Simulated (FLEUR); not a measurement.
# How the functional moves the magnetism of Ni2H, part 3 of 4

Two starts of Ni2H are run at each set of the functional. What moves?

FLEUR MaX-R8.1; several functionals; all-electron FLAPW, Dirac cores, scalar-relativistic bands.

So far, largest spin moment in the muffin-tin sphere (μB): step 2 (rung 1 (LDA (VWN)), start ferro ++, LDA LAPW, FLEUR) 0.260; step 4 (PBE LAPW) 0.286; step 6 (PBEsol LAPW) 0.281; step 8 (revPBE LAPW) 0.292.

## 9. Set 4 (revPBE), start antiferro +-

Level of this step: revPBE; all-electron FLAPW, Dirac cores, scalar-relativistic bands (FLEUR).

Contents of inp.xml:

```
<?xml version="1.0" encoding="UTF-8" standalone="no"?>
<fleurInput fleurInputVersion="0.39">
   <comment>
      Ni2H
   </comment>
   <calculationSetup>
      <cutoffs Kmax="4.4" Gmax="13.2" GmaxXC="13.2" numbands="0"/>
      <scfLoop itmax="90" minDistance="0.00002" maxIterBroyd="15" imix="Anderson" alpha="0.05" precondParam="0.0" spinf="2.0" sdNocoIR="T"/>
      <coreElectrons ctail="T" frcor="F" kcrel="0" coretail_lmax="0"/>
      <xcFunctional name="rpbe" relativisticCorrections="F"/>
      <magnetism jspins="2"/>
      <soc l_soc="F" theta="0.0" phi="0.0" spav="F"/>
      <expertModes spex="0" secvar="F"/>
      <geometryOptimization l_f="F" forcealpha="1.0" forcemix="BFGS" epsdisp="0.00001" epsforce="0.00001"/>
      <ldaU l_linMix="F" mixParam="0.05" spinf="1.0"/>
   </calculationSetup>
   <cell>
      <bzIntegration valenceElectrons="37.0" mode="hist" fermiSmearingEnergy="0.00110248">
         <kPointListSelection listName="default-1"/>
         <xi:include xmlns:xi="http://www.w3.org/2001/XInclude" href="kpts.xml"> </xi:include>
      </bzIntegration>
      <xi:include xmlns:xi="http://www.w3.org/2001/XInclude" href="sym.xml"> </xi:include>
      <bulkLattice scale="1.0">
         <bravaisMatrix>
            <row-1>    5.0266734765554988    -0.0000000000377945     0.0000000000000000</row-1>
            <row-2>   -2.5133367382399552     4.3532269272473423     0.0000000000000000</row-2>
            <row-3>    0.0000000000000000     0.0000000000000000     8.1825141195180002</row-3>
         </bravaisMatrix>
      </bulkLattice>
   </cell>
   <atomSpecies>
      <species name="Nickel (Ni1.001" element="Ni" atomicNumber="28">
         <mtSphere radius="2.33" gridPoints="771" logIncrement="0.016"/>
         <atomicCutoffs lmax="8" lnonsphr="6"/>
         <electronConfig flipSpins="F">
            <coreConfig>(1s1/2) (2s1/2) (2p1/2) (2p3/2)</coreConfig>
            <valenceConfig>(3s1/2) (3p1/2) (3p3/2) (4s1/2) (3d3/2) (3d5/2)</valenceConfig>
            <stateOccupation state="(3d3/2)" spinUp="1.6" spinDown="1.6"/>
            <stateOccupation state="(3d5/2)" spinUp="2.9005" spinDown="1.8995"/>
         </electronConfig>
         <energyParameters s="4" p="4" d="3" f="4"/>
         <lo type="SCLO" l="0" n="3" eDeriv="0"/>
         <lo type="SCLO" l="1" n="3" eDeriv="0"/>
      </species>
      <species name="Nickel (Ni-1.001" element="Ni" atomicNumber="28">
         <mtSphere radius="2.33" gridPoints="771" logIncrement="0.016"/>
         <atomicCutoffs lmax="8" lnonsphr="6"/>
         <electronConfig flipSpins="F">
            <coreConfig>(1s1/2) (2s1/2) (2p1/2) (2p3/2)</coreConfig>
            <valenceConfig>(3s1/2) (3p1/2) (3p3/2) (4s1/2) (3d3/2) (3d5/2)</valenceConfig>
            <stateOccupation state="(3d3/2)" spinUp="1.6" spinDown="1.6"/>
            <stateOccupation state="(3d5/2)" spinUp="1.8995" spinDown="2.9005"/>
         </electronConfig>
         <energyParameters s="4" p="4" d="3" f="4"/>
         <lo type="SCLO" l="0" n="3" eDeriv="0"/>
         <lo type="SCLO" l="1" n="3" eDeriv="0"/>
      </species>
      <species name="Hydrogen (H)" element="H" atomicNumber="1">
         <mtSphere radius="1.01" gridPoints="335" logIncrement="0.024"/>
         <atomicCutoffs lmax="6" lnonsphr="4"/>
         <electronConfig flipSpins="F">
            <coreConfig></coreConfig>
            <valenceConfig>(1s1/2)</valenceConfig>
            <stateOccupation state="(1s1/2)" spinUp="0.500000" spinDown="0.500000"/>
         </electronConfig>
         <energyParameters s="1" p="2" d="3" f="4"/>
      </species>
   </atomSpecies>
   <atomGroups>
      <atomGroup species="Nickel (Ni1.001">
         <relPos label="                   1">-1.000/3.000 1.000/3.000 -.1970000000</relPos>
         <force calculate="T" relaxXYZ="TTT"/>
      </atomGroup>
      <atomGroup species="Nickel (Ni-1.001">
         <relPos label="                   2">1.000/3.000 -1.000/3.000 .2540000000</relPos>
         <force calculate="T" relaxXYZ="TTT"/>
      </atomGroup>
      <atomGroup species="Hydrogen (H)">
         <relPos label="                   3">.0000000000 .0000000000 .0270000000</relPos>
         <force calculate="T" relaxXYZ="TTT"/>
      </atomGroup>
   </atomGroups>
   <output dos="F" band="F" slice="F">
      <bandDOS minEnergy="-.5*Htr" maxEnergy="0.5*Htr" sigma="0.015" storeEVData="T"/>
      <plotting iplot="0" polar="F">
         <plot TwoD="T" vec1="  1.0  0.0  0.0" vec2="  0.0  1.0  0.0" vec3="  0.0  0.0  1.0" zero="  0.0  0.0  0.0" file="plot"/>
      </plotting>
      <moessbauerParams electricFieldGradient="F" isomerShift="F" coreHyperfine="F" valenceHyperfine="F"/>
   </output>
</fleurInput>
```

Contents of crystal.txt:

```
Ni2H
&input film=F cartesian=F /
2.66000105048  -0.00000000002  0.00000000000
-1.33000052522  2.30362848382  0.00000000000
0.00000000000  0.00000000000  4.33000000000
1.8897261246
1.0 1.0 1.0

3
28 0.66666666667  0.33333333333  0.80300000000 : 1.001
28 0.33333333333  0.66666666667  0.25400000000 : -1.001
1 0.00000000000  0.00000000000  0.02700000000

&kpt div1=12 div2=12 div3=6 gamma=T /
```

Launch:

```bash
$ OMP_NUM_THREADS=1 inpgen -f crystal.txt > inpgen.log  # inp.xml is then edited as shown
$ OMP_NUM_THREADS=1 mpirun -n 4 fleur_MPI > fleur.log
```

Log:

```text
[banner, memory and clock lines left out]
Welcome to FLEUR        (www.flapw.de)
      MaX-Release 8.1          (www.max-centre.eu)

 ========== k-point set info ==========
 Selected k-point list: default-1
 k-point list type: mesh
 12 x 12 x 6
 Number of k points: 100

 [... set-up left out ...]
 Iteration:     1   Distance:      18.00750244 me/bohr^3
Nuclear radius smaller than smallest radial mesh point for atom type 3 -- skipping its core isomer shift
 Iteration:     2   Distance:      15.79068665 me/bohr^3
[...]
<sumOfEigenvalues value="    -1746.1598174674">
               <coreElectrons value="-1711.9354224153"/>
               <valenceElectrons value="-34.2243950521"/>
            </sumOfEigenvalues>
         [... left out ...]
            <freeEnergy value="-3042.5025732315"/>
            <extrapolationTo0K value="-3042.5022719905"/>
         </totalEnergy>
         <densityConvergence units="me/bohr^3">
            <chargeDensity spin="1" distance="0.0000101963"/>
            <chargeDensity spin="2" distance="0.0000102899"/>
            <overallChargeDensity distance="0.0000090980"/>
            <spinDensity distance="0.0000183554"/>
         </densityConvergence>
      </iteration>
```

Wall time 1.9 min (4 MPI ranks of Intel Xeon 6975P-C (Granite Rapids), shared host); peak memory 0.32 GiB.

Numbers from this step:

```yaml
free_energy: -82790.7127 eV
program_s_band_gap_on_this_mesh_in_a_metal_only_a_level_spacing: 1.16e-8 eV
final_state: non-magnetic
```

This start lies +5.6 meV a seeded atom from the first, a change of +0.8 meV since set 3; its moments have collapsed.

## 10. Set 5 (Wu-Cohen GGA), start ferro ++

Edit inp.xml of step 9 so:

```diff
@@ -9,3 +9,3 @@
       <coreElectrons ctail="T" frcor="F" kcrel="0" coretail_lmax="0"/>
-      <xcFunctional name="rpbe" relativisticCorrections="F"/>
+      <xcFunctional name="wc" relativisticCorrections="F"/>
       <magnetism jspins="2"/>
@@ -44,15 +44,2 @@
       </species>
-      <species name="Nickel (Ni-1.001" element="Ni" atomicNumber="28">
-         <mtSphere radius="2.33" gridPoints="771" logIncrement="0.016"/>
-         <atomicCutoffs lmax="8" lnonsphr="6"/>
-         <electronConfig flipSpins="F">
-            <coreConfig>(1s1/2) (2s1/2) (2p1/2) (2p3/2)</coreConfig>
-            <valenceConfig>(3s1/2) (3p1/2) (3p3/2) (4s1/2) (3d3/2) (3d5/2)</valenceConfig>
-            <stateOccupation state="(3d3/2)" spinUp="1.6" spinDown="1.6"/>
-            <stateOccupation state="(3d5/2)" spinUp="1.8995" spinDown="2.9005"/>
-         </electronConfig>
-         <energyParameters s="4" p="4" d="3" f="4"/>
-         <lo type="SCLO" l="0" n="3" eDeriv="0"/>
-         <lo type="SCLO" l="1" n="3" eDeriv="0"/>
-      </species>
       <species name="Hydrogen (H)" element="H" atomicNumber="1">
@@ -73,3 +60,3 @@
       </atomGroup>
-      <atomGroup species="Nickel (Ni-1.001">
+      <atomGroup species="Nickel (Ni1.001">
          <relPos label="                   2">1.000/3.000 -1.000/3.000 .2540000000</relPos>
```

Edit crystal.txt of step 9 so:

```diff
@@ -10,3 +10,3 @@
 28 0.66666666667  0.33333333333  0.80300000000 : 1.001
-28 0.33333333333  0.66666666667  0.25400000000 : -1.001
+28 0.33333333333  0.66666666667  0.25400000000 : 1.001
 1 0.00000000000  0.00000000000  0.02700000000
```

Log:

```text
[banner, memory and clock lines left out]
Welcome to FLEUR        (www.flapw.de)
      MaX-Release 8.1          (www.max-centre.eu)

 ========== k-point set info ==========
 Selected k-point list: default-1
 k-point list type: mesh
 12 x 12 x 6
 Number of k points: 100

 [... set-up left out ...]
 Iteration:     1   Distance:      17.19321769 me/bohr^3
Nuclear radius smaller than smallest radial mesh point for atom type 3 -- skipping its core isomer shift
 Iteration:     2   Distance:      15.46473046 me/bohr^3
[...]
<sumOfEigenvalues value="    -1746.1313801276">
               <coreElectrons value="-1711.6425454130"/>
               <valenceElectrons value="-34.4888347146"/>
            </sumOfEigenvalues>
         [... left out ...]
            <freeEnergy value="-3041.4089902173"/>
            <extrapolationTo0K value="-3041.4086986407"/>
         </totalEnergy>
         <densityConvergence units="me/bohr^3">
            <chargeDensity spin="1" distance="0.0000069307"/>
            <chargeDensity spin="2" distance="0.0000081081"/>
            <overallChargeDensity distance="0.0000070169"/>
            <spinDensity distance="0.0000133534"/>
         </densityConvergence>
      </iteration>
```

Run time: 50 s. Hardware: 4 MPI ranks; peak memory 0.32 GiB.

This step gave:

```
free energy                                                       : -82760.9548 eV
program's band gap on this mesh (in a metal only a level spacing) : 3.67e-4 eV
magnetization                                                     : 0.5178 μB
final state                                                       : ferromagnetic
largest moment                                                    : 0.2774 μB
```

The largest moment moves by -0.01 μB from set 4, at 1.0 times its CPU time.

## 11. Set 5 (Wu-Cohen GGA), start antiferro +-

Edit inp.xml of step 10 so:

```diff
@@ -44,2 +44,15 @@
       </species>
+      <species name="Nickel (Ni-1.001" element="Ni" atomicNumber="28">
+         <mtSphere radius="2.33" gridPoints="771" logIncrement="0.016"/>
+         <atomicCutoffs lmax="8" lnonsphr="6"/>
+         <electronConfig flipSpins="F">
+            <coreConfig>(1s1/2) (2s1/2) (2p1/2) (2p3/2)</coreConfig>
+            <valenceConfig>(3s1/2) (3p1/2) (3p3/2) (4s1/2) (3d3/2) (3d5/2)</valenceConfig>
+            <stateOccupation state="(3d3/2)" spinUp="1.6" spinDown="1.6"/>
+            <stateOccupation state="(3d5/2)" spinUp="1.8995" spinDown="2.9005"/>
+         </electronConfig>
+         <energyParameters s="4" p="4" d="3" f="4"/>
+         <lo type="SCLO" l="0" n="3" eDeriv="0"/>
+         <lo type="SCLO" l="1" n="3" eDeriv="0"/>
+      </species>
       <species name="Hydrogen (H)" element="H" atomicNumber="1">
@@ -60,3 +73,3 @@
       </atomGroup>
-      <atomGroup species="Nickel (Ni1.001">
+      <atomGroup species="Nickel (Ni-1.001">
          <relPos label="                   2">1.000/3.000 -1.000/3.000 .2540000000</relPos>
```

Edit crystal.txt of step 10 so:

```diff
@@ -10,3 +10,3 @@
 28 0.66666666667  0.33333333333  0.80300000000 : 1.001
-28 0.33333333333  0.66666666667  0.25400000000 : 1.001
+28 0.33333333333  0.66666666667  0.25400000000 : -1.001
 1 0.00000000000  0.00000000000  0.02700000000
```

Log:

```text
[banner, memory and clock lines left out]
Welcome to FLEUR        (www.flapw.de)
      MaX-Release 8.1          (www.max-centre.eu)

 ========== k-point set info ==========
 Selected k-point list: default-1
 k-point list type: mesh
 12 x 12 x 6
 Number of k points: 100

 [... set-up left out ...]
 Iteration:     1   Distance:      17.59569348 me/bohr^3
Nuclear radius smaller than smallest radial mesh point for atom type 3 -- skipping its core isomer shift
 Iteration:     2   Distance:      16.29344948 me/bohr^3
[...]
<sumOfEigenvalues value="    -1746.1025682812">
               <coreElectrons value="-1711.6312374791"/>
               <valenceElectrons value="-34.4713308021"/>
            </sumOfEigenvalues>
         [... left out ...]
            <freeEnergy value="-3041.4086554960"/>
            <extrapolationTo0K value="-3041.4083555866"/>
         </totalEnergy>
         <densityConvergence units="me/bohr^3">
            <chargeDensity spin="1" distance="0.0000097968"/>
            <chargeDensity spin="2" distance="0.0000078157"/>
            <overallChargeDensity distance="0.0000103642"/>
            <spinDensity distance="0.0000143774"/>
         </densityConvergence>
      </iteration>
```

Run time: 1.9 min. Hardware: 4 MPI ranks; peak memory 0.32 GiB; 7.6 min of CPU time.

This step gave:

```
free energy                                                       : -82760.9457 eV
program's band gap on this mesh (in a metal only a level spacing) : 2.04e-7 eV
final state                                                       : non-magnetic
```

This start lies +4.6 meV a seeded atom from the first, a change of -1.1 meV since set 4; its moments have collapsed.

## 12. Set 6 (PW91), start ferro ++

Edit inp.xml of step 11 so:

```diff
@@ -9,3 +9,3 @@
       <coreElectrons ctail="T" frcor="F" kcrel="0" coretail_lmax="0"/>
-      <xcFunctional name="wc" relativisticCorrections="F"/>
+      <xcFunctional name="pw91" relativisticCorrections="F"/>
       <magnetism jspins="2"/>
@@ -44,15 +44,2 @@
       </species>
-      <species name="Nickel (Ni-1.001" element="Ni" atomicNumber="28">
-         <mtSphere radius="2.33" gridPoints="771" logIncrement="0.016"/>
-         <atomicCutoffs lmax="8" lnonsphr="6"/>
-         <electronConfig flipSpins="F">
-            <coreConfig>(1s1/2) (2s1/2) (2p1/2) (2p3/2)</coreConfig>
-            <valenceConfig>(3s1/2) (3p1/2) (3p3/2) (4s1/2) (3d3/2) (3d5/2)</valenceConfig>
-            <stateOccupation state="(3d3/2)" spinUp="1.6" spinDown="1.6"/>
-            <stateOccupation state="(3d5/2)" spinUp="1.8995" spinDown="2.9005"/>
-         </electronConfig>
-         <energyParameters s="4" p="4" d="3" f="4"/>
-         <lo type="SCLO" l="0" n="3" eDeriv="0"/>
-         <lo type="SCLO" l="1" n="3" eDeriv="0"/>
-      </species>
       <species name="Hydrogen (H)" element="H" atomicNumber="1">
@@ -73,3 +60,3 @@
       </atomGroup>
-      <atomGroup species="Nickel (Ni-1.001">
+      <atomGroup species="Nickel (Ni1.001">
          <relPos label="                   2">1.000/3.000 -1.000/3.000 .2540000000</relPos>
```

Edit crystal.txt of step 11 so:

```diff
@@ -10,3 +10,3 @@
 28 0.66666666667  0.33333333333  0.80300000000 : 1.001
-28 0.33333333333  0.66666666667  0.25400000000 : -1.001
+28 0.33333333333  0.66666666667  0.25400000000 : 1.001
 1 0.00000000000  0.00000000000  0.02700000000
```

Log:

```text
[banner, memory and clock lines left out]
Welcome to FLEUR        (www.flapw.de)
      MaX-Release 8.1          (www.max-centre.eu)

 ========== k-point set info ==========
 Selected k-point list: default-1
 k-point list type: mesh
 12 x 12 x 6
 Number of k points: 100

 [... set-up left out ...]
 Iteration:     1   Distance:      17.78757884 me/bohr^3
Nuclear radius smaller than smallest radial mesh point for atom type 3 -- skipping its core isomer shift
 Iteration:     2   Distance:      15.61411201 me/bohr^3
[...]
<sumOfEigenvalues value="    -1746.7464326271">
               <coreElectrons value="-1712.3531959913"/>
               <valenceElectrons value="-34.3932366358"/>
            </sumOfEigenvalues>
         [... left out ...]
            <freeEnergy value="-3043.0117014173"/>
            <extrapolationTo0K value="-3043.0114100270"/>
         </totalEnergy>
         <densityConvergence units="me/bohr^3">
            <chargeDensity spin="1" distance="0.0000063290"/>
            <chargeDensity spin="2" distance="0.0000108567"/>
            <overallChargeDensity distance="0.0000106179"/>
            <spinDensity distance="0.0000142516"/>
         </densityConvergence>
      </iteration>
```

Elapsed: 50 s, on 4 MPI ranks; peak memory 0.31 GiB; 3.3 min of CPU time.

This step gave:

- free energy: -82804.5668 eV
- program's band gap on this mesh (in a metal only a level spacing): 0.001295 eV
- magnetization: 0.518 μB
- final state: ferromagnetic
- largest moment: 0.2783 μB

The largest moment is that of set 5, at 0.99 times its CPU time.

## 13. Set 6 (PW91), start antiferro +-

Edit inp.xml of step 12 so:

```diff
@@ -44,2 +44,15 @@
       </species>
+      <species name="Nickel (Ni-1.001" element="Ni" atomicNumber="28">
+         <mtSphere radius="2.33" gridPoints="771" logIncrement="0.016"/>
+         <atomicCutoffs lmax="8" lnonsphr="6"/>
+         <electronConfig flipSpins="F">
+            <coreConfig>(1s1/2) (2s1/2) (2p1/2) (2p3/2)</coreConfig>
+            <valenceConfig>(3s1/2) (3p1/2) (3p3/2) (4s1/2) (3d3/2) (3d5/2)</valenceConfig>
+            <stateOccupation state="(3d3/2)" spinUp="1.6" spinDown="1.6"/>
+            <stateOccupation state="(3d5/2)" spinUp="1.8995" spinDown="2.9005"/>
+         </electronConfig>
+         <energyParameters s="4" p="4" d="3" f="4"/>
+         <lo type="SCLO" l="0" n="3" eDeriv="0"/>
+         <lo type="SCLO" l="1" n="3" eDeriv="0"/>
+      </species>
       <species name="Hydrogen (H)" element="H" atomicNumber="1">
@@ -60,3 +73,3 @@
       </atomGroup>
-      <atomGroup species="Nickel (Ni1.001">
+      <atomGroup species="Nickel (Ni-1.001">
          <relPos label="                   2">1.000/3.000 -1.000/3.000 .2540000000</relPos>
```

Edit crystal.txt of step 12 so:

```diff
@@ -10,3 +10,3 @@
 28 0.66666666667  0.33333333333  0.80300000000 : 1.001
-28 0.33333333333  0.66666666667  0.25400000000 : 1.001
+28 0.33333333333  0.66666666667  0.25400000000 : -1.001
 1 0.00000000000  0.00000000000  0.02700000000
```

Log:

```text
[banner, memory and clock lines left out]
Welcome to FLEUR        (www.flapw.de)
      MaX-Release 8.1          (www.max-centre.eu)

 ========== k-point set info ==========
 Selected k-point list: default-1
 k-point list type: mesh
 12 x 12 x 6
 Number of k points: 100

 [... set-up left out ...]
 Iteration:     1   Distance:      18.51658044 me/bohr^3
Nuclear radius smaller than smallest radial mesh point for atom type 3 -- skipping its core isomer shift
 Iteration:     2   Distance:      16.38780981 me/bohr^3
[...]
<sumOfEigenvalues value="    -1746.7160348083">
               <coreElectrons value="-1712.3412377328"/>
               <valenceElectrons value="-34.3747970755"/>
            </sumOfEigenvalues>
         [... left out ...]
            <freeEnergy value="-3043.0113612355"/>
            <extrapolationTo0K value="-3043.0110639711"/>
         </totalEnergy>
         <densityConvergence units="me/bohr^3">
            <chargeDensity spin="1" distance="0.0000028278"/>
            <chargeDensity spin="2" distance="0.0000025834"/>
            <overallChargeDensity distance="0.0000028355"/>
            <spinDensity distance="0.0000046153"/>
         </densityConvergence>
      </iteration>
```

Run time: 100 s. Hardware: 4 MPI ranks; peak memory 0.32 GiB.

This step gave:

```
free energy                                                       : -82804.5575 eV
program's band gap on this mesh (in a metal only a level spacing) : 1.14e-7 eV
final state                                                       : non-magnetic
```

This start lies +4.6 meV a seeded atom from the first, a change of +0.1 meV since set 5; its moments have collapsed.

(Part 3 of 4 ends here.)

[Logs and program files are shortened in this print: banners, set-up blocks, solver, clock and traceback lines can be left out without a mark of their own.]

[Logs are printed without paths, hosts, clocks, repeated set-up lines and the standing remarks that a program may print on its own settings, such as how far it seeks lower states.]

[Hosts, paths, dates, database ids (printed as entryN), source tags and the programs' standing remarks are cut or masked in the printed files.]

[Where a cell is said to come from a database of computed structures, the database is the Materials Project.]
